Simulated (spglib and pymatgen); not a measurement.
Space group Ibam (No. 72); a = 7.4145 Å, b = 9.5461 Å, c = 4.9833 Å, α = 90.00°, β = 90.00°, γ = 90.00°

```json
[
 {"atom": "Ho", "site": "8j", "symmetry": "..m", "x": "0.1566", "y": "0.3558", "z": "0.0000"},
 {"atom": "Fe", "site": "4a", "symmetry": "222", "x": "0.0000", "y": "0.0000", "z": "0.2500"},
 {"atom": "C", "site": "8j", "symmetry": "..m", "x": "0.3373", "y": "0.1292", "z": "0.0000"},
 {"atom": "C", "site": "8j", "symmetry": "..m", "x": "0.1642", "y": "0.0780", "z": "0.0000"}
]
```

### Question
Which lines does a powder of this crystal give with Cu Kα radiation (λ = 1.54184 Å)?

### Answer
Simulated powder pattern, Cu Kα, λ = 1.54184 Å (kinematic, ideal powder, no thermal factors, no anomalous dispersion; the 30 strongest lines at most, above 1 %, up to 2θ = 90°):

```json
[
 {"2θ (°)": "15.13", "d (Å)": "5.856", "I/Imax (%)": "9.3", "hkl": "(110)"},
 {"2θ (°)": "28.56", "d (Å)": "3.126", "I/Imax (%)": "100", "hkl": "(121)"},
 {"2θ (°)": "30.57", "d (Å)": "2.924", "I/Imax (%)": "45", "hkl": "(130)"},
 {"2θ (°)": "31.50", "d (Å)": "2.840", "I/Imax (%)": "81", "hkl": "(211)"},
 {"2θ (°)": "36.05", "d (Å)": "2.492", "I/Imax (%)": "25", "hkl": "(002)"},
 {"2θ (°)": "37.59", "d (Å)": "2.393", "I/Imax (%)": "30", "hkl": "(310)"},
 {"2θ (°)": "37.69", "d (Å)": "2.387", "I/Imax (%)": "16", "hkl": "(040)"},
 {"2θ (°)": "39.30", "d (Å)": "2.293", "I/Imax (%)": "24", "hkl": "(112)"},
 {"2θ (°)": "40.85", "d (Å)": "2.209", "I/Imax (%)": "6.0", "hkl": "(022)"},
 {"2θ (°)": "41.56", "d (Å)": "2.173", "I/Imax (%)": "12", "hkl": "(231)"},
 {"2θ (°)": "43.78", "d (Å)": "2.068", "I/Imax (%)": "13", "hkl": "(202)"},
 {"2θ (°)": "43.80", "d (Å)": "2.067", "I/Imax (%)": "12", "hkl": "(141)"},
 {"2θ (°)": "45.19", "d (Å)": "2.007", "I/Imax (%)": "9.3", "hkl": "(240)"},
 {"2θ (°)": "46.53", "d (Å)": "1.952", "I/Imax (%)": "16", "hkl": "(330)"},
 {"2θ (°)": "47.97", "d (Å)": "1.897", "I/Imax (%)": "6.4", "hkl": "(132)"},
 {"2θ (°)": "53.06", "d (Å)": "1.726", "I/Imax (%)": "6.8", "hkl": "(312)"},
 {"2θ (°)": "53.14", "d (Å)": "1.723", "I/Imax (%)": "24", "hkl": "(042)"},
 {"2θ (°)": "53.62", "d (Å)": "1.709", "I/Imax (%)": "11", "hkl": "(411)"},
 {"2θ (°)": "57.35", "d (Å)": "1.607", "I/Imax (%)": "21", "hkl": "(251)"},
 {"2θ (°)": "60.23", "d (Å)": "1.537", "I/Imax (%)": "32", "hkl": "(332)"},
 {"2θ (°)": "60.30", "d (Å)": "1.535", "I/Imax (%)": "14", "hkl": "(123)"},
 {"2θ (°)": "61.99", "d (Å)": "1.497", "I/Imax (%)": "12", "hkl": "(213)"},
 {"2θ (°)": "62.44", "d (Å)": "1.487", "I/Imax (%)": "9.8", "hkl": "(402)"},
 {"2θ (°)": "62.55", "d (Å)": "1.485", "I/Imax (%)": "8.0", "hkl": "(161)"},
 {"2θ (°)": "63.55", "d (Å)": "1.464", "I/Imax (%)": "7.5", "hkl": "(440)"},
 {"2θ (°)": "68.93", "d (Å)": "1.362", "I/Imax (%)": "13", "hkl": "(521)"},
 {"2θ (°)": "73.73", "d (Å)": "1.285", "I/Imax (%)": "6.0", "hkl": "(451)"},
 {"2θ (°)": "80.43", "d (Å)": "1.194", "I/Imax (%)": "8.4", "hkl": "(370)"},
 {"2θ (°)": "80.99", "d (Å)": "1.187", "I/Imax (%)": "8.1", "hkl": "(253)"},
 {"2θ (°)": "81.50", "d (Å)": "1.181", "I/Imax (%)": "6.6", "hkl": "(172)+(204)"}
]
```

Coordinates from mp-1103948 of the Materials Project (computed, not measured). By spglib and pymatgen, symprec 0.01 Å.
